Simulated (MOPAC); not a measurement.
MOPAC input (PM7):

```
PM7 1SCF GEO-OK AUX(PRECISION=9) THREADS=1
C2N2

N    -0.00000000 1   -0.00000000 1   -1.84027993 1
C    -0.00000000 1   -0.00000000 1   -0.68801003 1
C     0.00000000 1    0.00000000 1    0.68801003 1
N     0.00000000 1    0.00000000 1    1.84027993 1
```

Output:

```
 *******************************************************************************
 **                                                                           **
 **                              MOPAC v23.2.5                                **
 **                                                                           **
 *******************************************************************************
 ** MOPAC's Digital Object Identifier: https://doi.org/10.5281/zenodo.6511958 **
 **                                                                           **
 ** Please cite the open-source release paper for use of this MOPAC version:  **
 ** J. E. Moussa and J. J. P. Stewart (2026)                                  **
 ** MOPAC: An open-source semiempirical molecular orbital program             **
 ** J. Open Source Softw., 11(119), 8025, https://doi.org/10.21105/joss.08025 **
 *******************************************************************************

                              PM7 CALCULATION RESULTS

 *******************************************************************************
 *  PM7        - The PM7 Hamiltonian to be used
 *  GEO-OK     - OVERRIDE INTERATOMIC DISTANCE AND OTHER SAFETY CHECKS
 *  1SCF       - DO 1 SCF AND THEN STOP
 *  AUX        - OUTPUT AUXILIARY INFORMATION
 *******************************************************************************
PM7 1SCF GEO-OK AUX(PRECISION=9) THREADS=1
 C2N2

   ATOM   CHEMICAL          X               Y               Z
  NUMBER   SYMBOL      (ANGSTROMS)     (ANGSTROMS)     (ANGSTROMS)

     1       N         -0.00000000  *  -0.00000000  *  -1.84027993  *
     2       C         -0.00000000  *  -0.00000000  *  -0.68801003  *
     3       C          0.00000000  *   0.00000000  *   0.68801003  *
     4       N          0.00000000  *   0.00000000  *   1.84027993  *

          CARTESIAN COORDINATES

    NO.       ATOM           X           Y           Z

     1         N         -0.0000     -0.0000     -1.8403
     2         C         -0.0000     -0.0000     -0.6880
     3         C          0.0000      0.0000      0.6880
     4         N          0.0000      0.0000      1.8403

 General Reference for PM7:
 "Optimization of Parameters for Semiempirical Methods VI: More Modifications to the
 NDDO Approximations and Re-optimization of Parameters", J. J. P. Stewart, J. Mol. Mod., 1:32, 19 (2013)
 https://link.springer.com/article/10.1007/s00894-012-1667-x

           Empirical Formula: C2 N2  =     4 atoms

      MOLECULAR POINT GROUP   :   D*h

      RHF CALCULATION, NO. OF DOUBLY OCCUPIED LEVELS = 9

 -------------------------------------------------------------------------------
 PM7 1SCF GEO-OK AUX(PRECISION=9) THREADS=1
 C2N2

     1SCF WAS SPECIFIED, SO BFGS WAS NOT USED
     SCF FIELD WAS ACHIEVED

                              PM7 CALCULATION
                                                       MOPAC v23.2.5 Linux

          FINAL HEAT OF FORMATION =         71.65487 KCAL/MOL =     299.80396 KJ/MOL

          COSMO AREA              =         87.02 SQUARE ANGSTROMS
          COSMO VOLUME            =         68.38 CUBIC ANGSTROMS

          IONIZATION POTENTIAL    =         13.812371 EV
          HOMO LUMO ENERGIES (EV) =        -13.812 -1.047
          NO. OF FILLED LEVELS    =          9
          MOLECULAR WEIGHT        =         52.0354         POINT GROUP:  D*h

          MOLECULAR DIMENSIONS (Angstroms)

            Atom       Atom       Distance
            N     4    N     1     3.68056
            N     4    N     1     0.00000
            N     1    C     2     0.00000

          SCF CALCULATIONS        =          1

   ATOM   CHEMICAL          X               Y               Z
  NUMBER   SYMBOL      (ANGSTROMS)     (ANGSTROMS)     (ANGSTROMS)

     1       N         -0.00000000  *  -0.00000000  *  -1.84027993  *
     2       C         -0.00000000  *  -0.00000000  *  -0.68801003  *
     3       C          0.00000000  *   0.00000000  *   0.68801003  *
     4       N          0.00000000  *   0.00000000  *   1.84027993  *

                             CARTESIAN COORDINATES

   1    N       -0.000000000    -0.000000000    -1.840279930
   2    C       -0.000000000    -0.000000000    -0.688010030
   3    C        0.000000000     0.000000000     0.688010030
   4    N        0.000000000     0.000000000     1.840279930

           Empirical Formula: C2 N2  =     4 atoms

      MOLECULAR POINT GROUP   :   D*h

                  EIGENVALUES
 -36.45631 -36.01257 -25.03181 -16.39342 -16.39342 -15.85280 -14.27700 -13.81237
 -13.81237  -1.04740  -1.04740   1.09037   1.09037   1.71025   4.25615   4.43250

              NET ATOMIC CHARGES AND DIPOLE CONTRIBUTIONS

  ATOM NO.   TYPE          CHARGE      No. of ELECS.   s-Pop       p-Pop
    1          N          -0.107828        5.1078     1.82773     3.28010
    2          C           0.107828        3.8922     1.06414     2.82803
    3          C           0.107828        3.8922     1.06414     2.82803
    4          N          -0.107828        5.1078     1.82773     3.28010
 DIPOLE           X         Y         Z       TOTAL
 POINT-CHG.     0.000     0.000     0.000     0.000
 HYBRID         0.000     0.000    -0.000     0.000
 SUM            0.000     0.000     0.000     0.000

          ATOMIC ORBITAL ELECTRON POPULATIONS

     Atom    s        px        py        pz
    1  N   1.82773   1.03308   1.03308   1.21395
    2  C   1.06414   0.96692   0.96692   0.89419
    3  C   1.06414   0.96692   0.96692   0.89419
    4  N   1.82773   1.03308   1.03308   1.21395

 **********************
 *                    *
 * JOB ENDED NORMALLY *
 *                    *
 **********************

 == MOPAC DONE ==
```
